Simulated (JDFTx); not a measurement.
An input for a modified build of JDFTx (Ni(110), CANDLE, water, 1 M KCl; bohr, hartree) and the course of its log:

```
lattice \
  6.5670817420 0.0000000000 0.0000000000 \
  0.0000000000 4.6436280312 0.0000000000 \
  0.0000000000 0.0000000000 39.4952760047
coords-type Lattice
ion Ni 0.0000000000 0.0000000000 -0.1175742650 0
ion Ni 0.5000000000 0.5000000000 -0.0587871320 0
ion Ni 0.0000000000 0.0000000000 0.0000000000 0
ion Ni 0.5000000000 0.5000000000 0.0587871320 0
ion Ni 0.0000000000 0.0000000000 0.1175742650 0
ion-species pseudo/ni_pbe_v1.4.upf
elec-cutoff 20 100
elec-ex-corr gga-PBE
coulomb-interaction Slab 001
coulomb-truncation-embed 0 0 0
kpoint-folding 8 10 1
elec-smearing Fermi 0.004
elec-n-bands 61
spintype z-spin
elec-initial-magnetization 3.5 no
initial-magnetic-moments Ni 0.7 0.7 0.7 0.7 0.7
electronic-scf nIterations 100 energyDiffThreshold 1e-08 mixFraction 0.3
fluid LinearPCM
pcm-variant CANDLE
fluid-solvent H2O
fluid-cation K+ 1
fluid-anion Cl- 1
fluid-minimize nIterations 400 knormThreshold 1e-11
wavefunction read vac.wfns
elec-initial-eigenvals vac.eigenvals
dump-name f0.$VAR
dump End State Ecomponents EigStats BandEigs Forces ElecDensity IonicPositions Fillings Kpoints Dtot FluidDebug BoundCharge FluidDensity
```

```
[one cycle in 5 is shown, and the last three; fluid-solver lines are left out]
	FillingsUpdate:  mu: -0.159907193  nElectrons: 90.000000  magneticMoment: [ Abs: 4.14641  Tot: +3.69612 ]
SCF: Cycle:  0   F: -856.102790587079994   dF: +2.064e-04   |Residual|: 7.525e-03   |deigs|: 1.424e-04
	FillingsUpdate:  mu: -0.157712650  nElectrons: 90.000000  magneticMoment: [ Abs: 4.14128  Tot: +3.69483 ]
SCF: Cycle:  5   F: -856.103049647396801   dF: -1.132e-05   |Residual|: 9.414e-04   |deigs|: 7.904e-04
	FillingsUpdate:  mu: -0.155667850  nElectrons: 90.000000  magneticMoment: [ Abs: 4.14438  Tot: +3.69426 ]
SCF: Cycle: 10   F: -856.103052813436420   dF: -1.908e-07   |Residual|: 2.550e-04   |deigs|: 2.177e-04
	FillingsUpdate:  mu: -0.155503610  nElectrons: 90.000000  magneticMoment: [ Abs: 4.14514  Tot: +3.69482 ]
SCF: Cycle: 15   F: -856.103053027423130   dF: +8.483e-08   |Residual|: 2.223e-04   |deigs|: 1.738e-04
	FillingsUpdate:  mu: -0.155497177  nElectrons: 90.000000  magneticMoment: [ Abs: 4.14509  Tot: +3.69531 ]
SCF: Cycle: 20   F: -856.103053186530474   dF: -2.030e-08   |Residual|: 5.410e-05   |deigs|: 2.532e-04
	FillingsUpdate:  mu: -0.155508012  nElectrons: 90.000000  magneticMoment: [ Abs: 4.14517  Tot: +3.69541 ]
SCF: Cycle: 25   F: -856.103053145379931   dF: +5.703e-08   |Residual|: 1.245e-04   |deigs|: 1.432e-04
	FillingsUpdate:  mu: -0.155460704  nElectrons: 90.000000  magneticMoment: [ Abs: 4.14517  Tot: +3.69540 ]
SCF: Cycle: 30   F: -856.103053208968845   dF: +4.291e-09   |Residual|: 1.095e-04   |deigs|: 1.997e-05
	FillingsUpdate:  mu: -0.155512893  nElectrons: 90.000000  magneticMoment: [ Abs: 4.14517  Tot: +3.69537 ]
SCF: Cycle: 35   F: -856.103052432717050   dF: -1.079e-07   |Residual|: 5.638e-04   |deigs|: 2.192e-05
	FillingsUpdate:  mu: -0.155490813  nElectrons: 90.000000  magneticMoment: [ Abs: 4.14518  Tot: +3.69538 ]
SCF: Cycle: 40   F: -856.103053198901080   dF: +1.749e-08   |Residual|: 7.974e-05   |deigs|: 3.294e-05
	FillingsUpdate:  mu: -0.155469814  nElectrons: 90.000000  magneticMoment: [ Abs: 4.14517  Tot: +3.69538 ]
SCF: Cycle: 45   F: -856.103053226289944   dF: -8.609e-09   |Residual|: 2.927e-05   |deigs|: 3.435e-05
	FillingsUpdate:  mu: -0.155502466  nElectrons: 90.000000  magneticMoment: [ Abs: 4.14516  Tot: +3.69537 ]
SCF: Cycle: 50   F: -856.103053002797196   dF: +1.245e-07   |Residual|: 2.866e-04   |deigs|: 2.277e-05
	FillingsUpdate:  mu: -0.155473341  nElectrons: 90.000000  magneticMoment: [ Abs: 4.14514  Tot: +3.69535 ]
SCF: Cycle: 55   F: -856.103053224913765   dF: +4.742e-10   |Residual|: 5.004e-05   |deigs|: 8.906e-06
	FillingsUpdate:  mu: -0.155487889  nElectrons: 90.000000  magneticMoment: [ Abs: 4.14513  Tot: +3.69535 ]
SCF: Cycle: 60   F: -856.103053141210012   dF: +6.836e-08   |Residual|: 1.983e-04   |deigs|: 5.551e-05
	FillingsUpdate:  mu: -0.155478250  nElectrons: 90.000000  magneticMoment: [ Abs: 4.14514  Tot: +3.69535 ]
SCF: Cycle: 65   F: -856.103053196750579   dF: +1.328e-08   |Residual|: 1.368e-04   |deigs|: 7.155e-06
	FillingsUpdate:  mu: -0.155476653  nElectrons: 90.000000  magneticMoment: [ Abs: 4.14514  Tot: +3.69534 ]
SCF: Cycle: 70   F: -856.103053150163305   dF: -3.961e-08   |Residual|: 1.854e-04   |deigs|: 1.815e-05
	FillingsUpdate:  mu: -0.155477453  nElectrons: 90.000000  magneticMoment: [ Abs: 4.14514  Tot: +3.69534 ]
SCF: Cycle: 75   F: -856.103053203338504   dF: -4.995e-08   |Residual|: 1.064e-04   |deigs|: 1.472e-05
	FillingsUpdate:  mu: -0.155484840  nElectrons: 90.000000  magneticMoment: [ Abs: 4.14515  Tot: +3.69535 ]
SCF: Cycle: 80   F: -856.103053186341072   dF: +2.017e-08   |Residual|: 1.327e-04   |deigs|: 2.542e-05
	FillingsUpdate:  mu: -0.155474603  nElectrons: 90.000000  magneticMoment: [ Abs: 4.14514  Tot: +3.69534 ]
SCF: Cycle: 85   F: -856.103053215129080   dF: -3.988e-09   |Residual|: 9.062e-05   |deigs|: 1.685e-05
	FillingsUpdate:  mu: -0.155482776  nElectrons: 90.000000  magneticMoment: [ Abs: 4.14513  Tot: +3.69534 ]
SCF: Cycle: 90   F: -856.103053213319299   dF: -9.027e-08   |Residual|: 8.225e-05   |deigs|: 7.701e-06
	FillingsUpdate:  mu: -0.155513737  nElectrons: 90.000000  magneticMoment: [ Abs: 4.14513  Tot: +3.69534 ]
SCF: Cycle: 95   F: -856.103053014846296   dF: +1.793e-07   |Residual|: 2.862e-04   |deigs|: 4.376e-05
	FillingsUpdate:  mu: -0.155468781  nElectrons: 90.000000  magneticMoment: [ Abs: 4.14513  Tot: +3.69534 ]
SCF: Cycle: 97   F: -856.103053209645282   dF: -2.833e-09   |Residual|: 8.814e-05   |deigs|: 1.587e-05
	FillingsUpdate:  mu: -0.155505009  nElectrons: 90.000000  magneticMoment: [ Abs: 4.14513  Tot: +3.69534 ]
SCF: Cycle: 98   F: -856.103053019086133   dF: +1.906e-07   |Residual|: 2.888e-04   |deigs|: 3.556e-05
	FillingsUpdate:  mu: -0.155483338  nElectrons: 90.000000  magneticMoment: [ Abs: 4.14513  Tot: +3.69534 ]
SCF: Cycle: 99   F: -856.103053219758863   dF: -2.007e-07   |Residual|: 7.068e-05   |deigs|: 2.170e-05
SCF: None of the convergence criteria satisfied after 100 iterations.
IonicMinimize: Iter:   0  F: -856.103053219758863  |grad|_K:  0.000e+00
IonicMinimize: Converged (|grad|_K<1.000000e-04).
```

This run gave no converged result. The loop ran out of cycles short of its threshold. It has stalled and not diverged: the last ten energies span 2e-07 Ha, so the total is near its end, but levels, forces and charges aren't shown converged.
